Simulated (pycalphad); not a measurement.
All values are pycalphad results on the COST 507 light-alloy database (1999) (1 atm), not direct measurements. These are 1990s assessments: newer ones move some temperatures and phases. Diffusion is slow at the low end, where real alloys seldom reach equilibrium.

Molar enthalpy of Al-4.56Ta (at.%) in equilibrium (SER reference):

```csv
T (°C),H (kJ/mol),phases
1577,54.84,liquid
1497,52.29,liquid
1457,51.01,liquid
1417,49.74,liquid
1337,45.15,liquid + AL3M_D022
1257,41.40,liquid + AL3M_D022
1177,38.17,liquid + AL3M_D022
1097,35.23,liquid + AL3M_D022
1017,32.46,liquid + AL3M_D022
937,29.79,liquid + AL3M_D022
857,27.18,liquid + AL3M_D022
777,24.61,liquid + AL3M_D022
697,22.05,liquid + AL3M_D022
657,12.04,fcc + AL3M_D022
617,10.71,fcc + AL3M_D022
537,8.16,fcc + AL3M_D022
457,5.74,fcc + AL3M_D022
377,3.41,fcc + AL3M_D022
297,1.16,fcc + AL3M_D022
```

Cooling from 1417 °C to 657 °C, across the freezing range, releases 37.7 kJ/mol, or 1110 J/g. The slope is 32 J/(mol K) in the liquid and 33 J/(mol K) just below the solidus, where it includes any heat of precipitation. Liquidus 1409 °C, solidus 661 °C. Changes were sought between steps of 40 K, so a narrower field can be missed.

Database names, with the compositions (at.%) that they take in these runs: AL3M_D022: Al 75 Ta 25.
